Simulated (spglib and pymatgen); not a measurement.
Simulated powder pattern, Cu Kα, λ = 1.54184 Å (kinematic, ideal powder, no thermal factors, no anomalous dispersion; the 14 strongest lines at most, above 1 %, up to 2θ = 90°):

```
2θ (°)  I/Imax (%)
------  ----------
15.28           22
24.27           20
32.77          8.5
38.02           18
39.63           13
41.20           51
44.19           44
45.62          100
47.02           15
49.73           14
68.69          8.5
70.85           17
75.09          9.5
82.32           14
```

Task: To which candidate does the pattern belong?
(A) Mg2Ga2S5, P-3m1 (No. 164), a = b = 3.7040 Å, c = 15.3564 Å, α = β = 90.00°, γ = 120.00°
(B) Pr2Ga3Cu, P3m1 (No. 156), a = b = 4.4008 Å, c = 7.8746 Å, α = β = 90.00°, γ = 120.00°
(C) Mg2Ga5Cu6, Pm-3 (No. 200), a = b = c = 8.1989 Å, α = β = γ = 90.00°

Result: C, Mg2Ga5Cu6, Pm-3 (No. 200), a = b = c = 8.1989 Å, α = β = γ = 90.00°

Other candidates: Pr2Ga3Cu, DFT-relaxed, Materials Project mp-1219849; Mg2Ga2S5, DFT-relaxed, Materials Project mp-1206963.

Structure: Materials Project mp-30910, relaxed with DFT. Worked out with spglib and pymatgen to 0.01 Å.
